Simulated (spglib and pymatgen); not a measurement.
Input:

```
NaMo2(P2O7)2
1.0
    4.97681     0.00000     0.00000
   -2.04886     6.84018     0.00000
   -0.36561    -0.35524     8.42609
Na Mo P O
1 2 4 14
Direct
  0.59550   0.99050   0.02640
  0.49970   0.00060   0.50110
  0.00020   0.50060   0.99960
  0.47690   0.36850   0.24290
  0.52270   0.63090   0.75670
  0.88040   0.75710   0.30580
  0.12010   0.24200   0.69480
  0.69050   0.89540   0.31830
  0.30960   0.10470   0.68030
  0.87510   0.19220   0.56850
  0.12500   0.80770   0.43160
  0.22870   0.44260   0.20090
  0.77130   0.55760   0.79900
  0.03070   0.24500   0.86530
  0.96730   0.75530   0.13460
  0.29700   0.45820   0.64980
  0.70260   0.54160   0.35040
  0.62710   0.32030   0.09840
  0.37440   0.67960   0.90190
  0.60670   0.80500   0.65060
  0.39360   0.19480   0.34930
```

Determine the space group and list the independent atoms.

Triclinic, point group 1, Pearson symbol aP21; the primitive cell holds 21 atoms. Sites, in one of the equivalent choices of origin:

Space group P1 (No. 1); a = 4.9768 Å, b = 7.1404 Å, c = 8.4415 Å, α = 91.60°, β = 92.48°, γ = 106.67°

```csv
atom,site,symmetry,x,y,z
Na,1a,1,0.5955,0.9905,0.0264
Mo,1a,1,0.4997,0.0006,0.5011
Mo,1a,1,0.0002,0.5006,0.9996
P,1a,1,0.4769,0.3685,0.2429
P,1a,1,0.5227,0.6309,0.7567
P,1a,1,0.8804,0.7571,0.3058
P,1a,1,0.1201,0.2420,0.6948
O,1a,1,0.6905,0.8954,0.3183
O,1a,1,0.3096,0.1047,0.6803
O,1a,1,0.8751,0.1922,0.5685
O,1a,1,0.1250,0.8077,0.4316
O,1a,1,0.2287,0.4426,0.2009
O,1a,1,0.7713,0.5576,0.7990
O,1a,1,0.0307,0.2450,0.8653
O,1a,1,0.9673,0.7553,0.1346
O,1a,1,0.2970,0.4582,0.6498
O,1a,1,0.7026,0.5416,0.3504
O,1a,1,0.6271,0.3203,0.0984
O,1a,1,0.3744,0.6796,0.9019
O,1a,1,0.6067,0.8050,0.6506
O,1a,1,0.3936,0.1948,0.3493
```

The structure is the DFT-relaxed one (GGA, GGA+U or r2SCAN) of Materials Project entry mp-1220983. (spglib and pymatgen; tolerance 0.01 Å.)
